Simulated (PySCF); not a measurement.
Gas-phase reaction: InH + 2 HF → InH3 + 2 F

Method: PySCF energies plus ideal-gas RRHO corrections (1 bar). † marks an energy on the PBE0/def2-TZVP geometry and frequencies. CCSD(T) freezes the core. Open shells (unrestricted): F (multiplicity 2, electronic degeneracy 6); the rest are closed-shell singlets. Spin-orbit splitting is ignored; it lowers the true energy and changes the entropy of F. B3LYP is the form with VWN-RPA correlation. In: scalar-relativistic def2 core potential, no spin-orbit coupling. InH, InH3: computed as isolated molecules; such fragments, hydroxides, amides, oligomers or adducts are transient or little studied in the gas. CCSD(T) isn't extrapolated to the basis-set limit; its ΔH°(298 K) is 617.0 kJ in def2-SVP and 672.0 kJ in def2-TZVPP. The harmonic model lacks anharmonicity and excited electronic states, which grow with temperature; levels with a mode under 35 cm⁻¹ are left out.

| level | ΔE electronic, kJ | ΔH°(298 K), kJ | ΔS°(298 K), J/K | ΔG°(1000 K), kJ |
|---|---|---|---|---|
| B3LYP/def2-TZVP† | 695 | 677 | -5 | 679 |
| CCSD(T)/def2-SVP† | 634 | 617 | -5 | 618 |
| M06-2X/def2-TZVP† | 699 | 682 | -5 | 683 |
| PBE/def2-TZVP† | 728 | 711 | -5 | 712 |
| PBE0/def2-SVP† | 653 | 635 | -5 | 637 |
| ωB97X-V/def2-TZVP† | 664 | 647 | -5 | 648 |
ΔH° is lowest at CCSD(T)/def2-SVP† and highest at PBE/def2-TZVP†. No reference value is set beside these.
